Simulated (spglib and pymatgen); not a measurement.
```cif
data_Cs16Fe4Mo12O48
_chemical_formula_sum 'Cs16 Fe4 Mo12 O48'
_space_group_name_H-M_alt 'Cc'
_space_group_IT_number 9
_space_group_name_Hall 'C -2yc'
_cell_length_a 6.37952
_cell_length_b 11.06526
_cell_length_c 24.81521
_cell_angle_alpha 90.000
_cell_angle_beta 90.258
_cell_angle_gamma 90.000
loop_
_space_group_symop_operation_xyz
  'x, y, z'
  'x, -y, z+1/2'
  'x+1/2, y+1/2, z'
  'x+1/2, -y+1/2, z+1/2'
loop_
_atom_site_label
_atom_site_type_symbol
_atom_site_symmetry_multiplicity
_atom_site_Wyckoff_symbol
_atom_site_fract_x
_atom_site_fract_y
_atom_site_fract_z
_atom_site_occupancy
Cs1 Cs 4 a 0.00060 0.33330 0.15920 1
Cs2 Cs 4 a 0.00010 0.33350 0.33760 1
Cs3 Cs 4 a 0.00000 0.66660 0.03210 1
Cs4 Cs 4 a 0.00000 0.66670 0.47120 1
Fe1 Fe 4 a 0.49430 0.50250 0.25060 1
Mo1 Mo 4 a 0.00050 0.00020 0.59380 1
Mo2 Mo 4 a 0.49990 0.50020 0.40650 1
Mo3 Mo 4 a 0.00040 0.66620 0.22860 1
O1 O 4 a 0.00300 0.15170 0.06890 1
O2 O 4 a 0.27040 0.42580 0.06870 1
O3 O 4 a 0.22600 0.07760 0.56880 1
O4 O 4 a 0.00330 0.15280 0.43030 1
O5 O 4 a 0.26910 0.42540 0.43020 1
O6 O 4 a 0.22760 0.07820 0.93020 1
O7 O 4 a 0.00180 0.00140 0.66770 1
O8 O 4 a 0.49900 0.50080 0.33290 1
O9 O 4 a 0.00030 0.66630 0.15750 1
O10 O 4 a 0.26770 0.63970 0.25240 1
O11 O 4 a 0.40790 0.31230 0.25150 1
O12 O 4 a 0.32790 0.04700 0.25170 1
```

Do the factor-group analysis of the Γ-point phonons.

Point group m, 40 atoms in the primitive cell, 120 modes. Γ = 60A' + 60A''. Acoustic: 2A' + A''. IR active: 58A' + 59A''. Raman active: 58A' + 59A''. Silent: none. (Labels as in phonopy's character tables, standard setting.)

Coordinates from mp-1226269 of the Materials Project (computed, not measured). Worked out with spglib and pymatgen to 0.01 Å.
